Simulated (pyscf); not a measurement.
Substitution at N: H₃C–NH₂ (SMILES CN) + CH₃• (SMILES [CH3]) → H₃C–NH–CH₃ (SMILES CNC) + H• (SMILES [H])

Gas phase, doublet surface, charge 0. Bonds broken: N2–H6. Bonds formed: N2–C8. Structures and frequencies: ωB97X-D3(BJ)/def2-SVP in PySCF.

Transition state (Å):

```xyz
11

C      0.6022    -0.8344     0.8840
N      0.7665     0.6252     0.6787
H      1.2314    -1.1817     1.7149
H     -0.4477    -1.0915     1.0863
H      0.9207    -1.3508    -0.0348
H      1.9933     0.7880     0.9080
H      0.4263     1.1016     1.5191
C     -0.4857     1.0768    -0.4832
H     -1.4942     0.8320    -0.1185
H     -0.2379     0.5187    -1.3939
H     -0.3511     2.1562    -0.6209
```

One imaginary mode, 1836i cm⁻¹; descent along it reached the two sides named.

```tsv
bond	change	reactant side (Å)	saddle	product side
N2–H6	breaks	1.018	1.259	2.168
N2–C8	forms	3.5	1.767	1.448
```

Electronic energies relative to the separated reactants (kcal/mol):

```
level                   barrier  reaction energy  reverse barrier
----------------------  -------  ---------------  ---------------
ωB97X-D3(BJ)/def2-TZVP     43.1            +17.1             26.1
PBE/def2-TZVP              30.9            +16.6             14.3
r²SCAN/def2-TZVP           37.3            +21.8             15.5
B3LYP-D3(BJ)/def2-TZVP     38.1            +20.8             17.3
PBE0-D3(BJ)/def2-TZVP      37.6            +16.9             20.8
M06-2X/def2-TZVP           41.2            +16.8             24.3
ωB97M-D3(BJ)/def2-TZVP     41.8            +18.3             23.6
HF/def2-TZVP               68.1            +23.6             44.6
```

With ωB97M-D3(BJ)/def2-TZVP energies and thermal terms (ideal gas, 1 atm, RRHO with modes under 100 cm⁻¹ raised to 100, one conformer, R ln 2 for chiral ones without a mode under 150 cm⁻¹), in kcal/mol:

```csv
T (K),ΔH‡,ΔG‡,ΔH,ΔG
298,40.6,50.9,+17.2,+20.7
600,40.6,61.4,+17.5,+24.3
900,41.2,71.7,+18.4,+27.5
1200,42.0,81.7,+19.5,+30.3
```

The same reactants have a lower exit, to H₃C–NH• + CH₄ (barrier +11.9 kcal/mol at ωB97M-D3(BJ)/def2-TZVP, against +41.8 kcal/mol here). H₃C–NH–CH₃ lies 7.8 kcal/mol over its isomer H₃C–CH₂–NH₂ (electronic energy, ωB97M-D3(BJ)/def2-TZVP). One saddle was located; it need not be the lowest between these sides. The angle at the attacked N is 141°.
